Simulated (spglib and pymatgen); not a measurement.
Space group P6₃/mmc (No. 194); a = 3.364 Å, b = 3.364 Å, c = 10.800 Å, α = 90.00°, β = 90.00°, γ = 120.00°

```csv
atom,site,symmetry,x,y,z
In,2a,-3m.,0.0000,0.0000,0.0000
In,2c,-6m2,0.3333,0.6667,0.2500
```

**Question.** Generate every atomic position in the conventional cell.

**Answer.** 4 atoms, in fractional coordinates:

| atom | x | y | z |
|---|---|---|---|
| In | 0.0000 | 0.0000 | 0.0000 |
| In | 0.0000 | 0.0000 | 0.5000 |
| In | 0.3333 | 0.6667 | 0.2500 |
| In | 0.6667 | 0.3333 | 0.7500 |

Coordinates from mp-1184511 of the Materials Project (computed, not measured). By spglib and pymatgen, symprec 0.01 Å.
